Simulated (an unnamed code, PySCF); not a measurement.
Bond stretch in SMILES CC#N. The C1–H6 bond (C1 also carries C, H, H; H6 carries nothing else) is varied alone, starting from the PBE0/def2-TZVP optimised geometry.

Methods: UHF/LANL2DZ = unrestricted Hartree-Fock/LANL2DZ (PySCF); RKS-M06-2X/6-31G* = PySCF with restricted M06-2X/6-31G*, spherical d; RHF/3-21G = restricted Hartree-Fock/3-21G (PySCF); MRCISD+Q = FIC MRCISD+Q on CASSCF(2,2)/cc-pVTZ, frozen core run with the unnamed code.

Energies relative to the lowest point of each curve near equilibrium, in kcal/mol; the last columns give the difference from MRCISD+Q:

| R / Å | UHF/LANL2DZ | RKS-M06-2X/6-31G* | RHF/3-21G | MRCISD+Q | UHF/LANL2DZ − MRCISD+Q | RKS-M06-2X/6-31G* − MRCISD+Q | RHF/3-21G − MRCISD+Q |
|---|---|---|---|---|---|---|---|
| 0.88 | 26.4 | 27.7 | 26.5 | 26.1 | 0.3 | 1.6 | 0.4 |
| 0.93 | 13.4 | 14.5 | 13.5 | 13.5 | -0.1 | 1.0 | 0.0 |
| 1.00 | 3.3 | 4.0 | 3.4 | 3.7 | -0.3 | 0.4 | -0.3 |
| 1.02 | 1.8 | 2.4 | 1.9 | 2.1 | -0.3 | 0.3 | -0.2 |
| 1.06 | 0.2 | 0.4 | 0.2 | 0.3 | -0.2 | 0.1 | -0.1 |
| 1.09 | 0.0 | 0.0 | 0.0 | 0.0 | 0.0 | 0.0 | 0.0 |
| 1.13 | 0.9 | 0.5 | 0.8 | 0.6 | 0.3 | -0.1 | 0.2 |
| 1.16 | 2.3 | 1.6 | 2.2 | 1.7 | 0.6 | -0.1 | 0.4 |
| 1.22 | 6.4 | 5.1 | 6.2 | 5.2 | 1.2 | -0.1 | 0.9 |
| 1.26 | 10.0 | 8.3 | 9.6 | 8.3 | 1.7 | -0.1 | 1.3 |
| 1.37 | 21.8 | 18.9 | 21.0 | 18.7 | 3.1 | 0.2 | 2.4 |
| 1.48 | 35.2 | 31.1 | 34.1 | 30.3 | 4.9 | 0.8 | 3.8 |
| 1.64 | 55.1 | 49.4 | 54.1 | 47.3 | 7.7 | 2.0 | 6.7 |
| 1.80 | 68.6 | 66.9 | 73.8 | 62.9 | 5.8 | 4.1 | 10.9 |
| 1.98 | 77.0 | 85.0 | 94.8 | 77.6 | -0.5 | 7.4 | 17.2 |
| 2.15 | 81.3 | 100.2 | 112.9 | 88.5 | -7.2 | 11.7 | 24.4 |
| 2.38 | 84.2 | 117.8 | 134.7 | 98.9 | -14.7 | 18.9 | 35.8 |
| 2.72 | 85.9 | 138.4 | 161.3 | 107.4 | -21.4 | 31.1 | 54.0 |
| 2.97 | 86.4 | 150.2 | 177.3 | 110.3 | -23.9 | 39.9 | 67.0 |
| 3.26 | 86.6 | 160.9 | 192.4 | 111.9 | -25.3 | 49.0 | 80.5 |
| 3.81 | 86.8 | 174.5 | 212.8 | 112.9 | -26.1 | 61.6 | 99.9 |

UHF/LANL2DZ is furthest from MRCISD+Q at 3.81 (-26.1 kcal/mol, below); its mean absolute difference over the points is 6.9 kcal/mol.

RKS-M06-2X/6-31G* is furthest from MRCISD+Q at 3.81 (61.6 kcal/mol, above); its mean absolute difference over the points is 11.0 kcal/mol.

RHF/3-21G is furthest from MRCISD+Q at 3.81 (99.9 kcal/mol, above); its mean absolute difference over the points is 19.4 kcal/mol.

The unrestricted determinant behind UHF/LANL2DZ is spin-contaminated at 1.64 to 3.81 Å (<S²> up to 1.2, against 0.00 for a pure singlet). The restricted form behind RKS-M06-2X/6-31G*, RHF/3-21G keeps the bonding electrons paired and can't separate into open-shell fragments.
